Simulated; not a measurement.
An input for the program (Al2O3 (Corundum)):

```yaml
crystal:
  lattice:
    - [2.38025, 1.3742379782, 4.3318666667]
    - [-2.38025, 1.3742379782, 4.3318666667]
    - [0.0, -2.7484759565, 4.3318666667]
  atoms:
    - { symbol: Al, position: [0.35216, 0.35216, 0.35216] }
    - { symbol: Al, position: [0.14784, 0.14784, 0.14784] }
    - { symbol: Al, position: [0.64784, 0.64784, 0.64784] }
    - { symbol: Al, position: [0.85216, 0.85216, 0.85216] }
    - { symbol: O, position: [0.55668, 0.94332, 0.25] }
    - { symbol: O, position: [0.25, 0.55668, 0.94332] }
    - { symbol: O, position: [0.94332, 0.25, 0.55668] }
    - { symbol: O, position: [0.44332, 0.05668, 0.75] }
    - { symbol: O, position: [0.75, 0.44332, 0.05668] }
    - { symbol: O, position: [0.05668, 0.75, 0.44332] }
kpoints:
  mp_grid: { grid: [4, 4, 4] }
hamiltonian:
  xc: pbe
scf:
  occupations: { method: fixed }
gw:
  n_empty_bands: 138
  ecut_chi: 150
  qp_bands: [v1, c1]
  qp_kpoints: []
  bse:
    transition_bands: [v16, c6]
    qp_source: scissors
    spin: both
    broadening: 0.15
    e_max: 15
    de: 0.1
    n_excitons: 12
    scissors: 2.695
```

```sh
dft run input.yaml --threads 2 --pin off --max-ram 73728MiB --backend cuda --events-out ev --progress --plain --runs-dir out --devices 1 --max-vram 13GiB
```

How long will it take on 1 × NVIDIA H100 80GB HBM3 (shared by 6 runs) with 2 threads of AMD EPYC 7R13 (Zen 3), shared host, and how much memory?

It took 16 s; on shared hardware allow 7.8 s to 31 s. Peak host memory was 1.5 GiB. The sizes that set the cost: 1653 plane waves a state, 13 irreducible k points, 162 bands summed, 339 plane waves in the screening, 6144 rows in the electron-hole matrix and 6 SCF cycles.

The kernel grows as the square of the matrix size, and full diagonalisation as its cube.

[Paths, hosts, dates, memory and timing lines, banners, echoed tables and standing remarks are left out of the program output.]

[Logs are printed without paths, hosts, clocks, repeated set-up lines and the standing remarks that a program may print on its own settings, such as how far it seeks lower states.]

[Runs of the session that timed out or met a known fault of the program may be left out.]

[Cells called generated may have been cut or substituted from an entry of the Crystallography Open Database or the Materials Project.]

[Hosts, paths, dates, database ids (printed as entryN), source tags and the programs' standing remarks are cut or masked in the printed files.]
